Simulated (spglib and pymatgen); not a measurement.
## B₁₃C₂ in R-3m

Space group R-3m, hexagonal axes (No. 166); a = 5.6487 Å, b = 5.6487 Å, c = 12.0875 Å, α = 90.00°, β = 90.00°, γ = 120.00°

```tsv
atom	site	symmetry	x	y	z
B	3b	-3m	0.0000	0.0000	0.5000
B	18h	.m	0.1717	0.3435	0.0249
B	18h	.m	0.2107	0.1053	0.1132
C	6c	3m	0.0000	0.0000	0.3812
```

**Question.** How many optical modes are there at Γ, of which symmetry, and which show in IR and Raman spectra?

**Answer.** Point group -3m, 15 atoms in the primitive cell, 45 modes. Γ = 5A1g + 2A2g + 7Eg + 2A1u + 6A2u + 8Eu. Acoustic: A2u + Eu. IR active: 5A2u + 7Eu. Raman active: 5A1g + 7Eg. Silent: 2A2g + 2A1u. (Labels as in phonopy's character tables, standard setting.)

Structure: Materials Project mp-576, relaxed with DFT. Worked out with spglib and pymatgen to 0.01 Å.
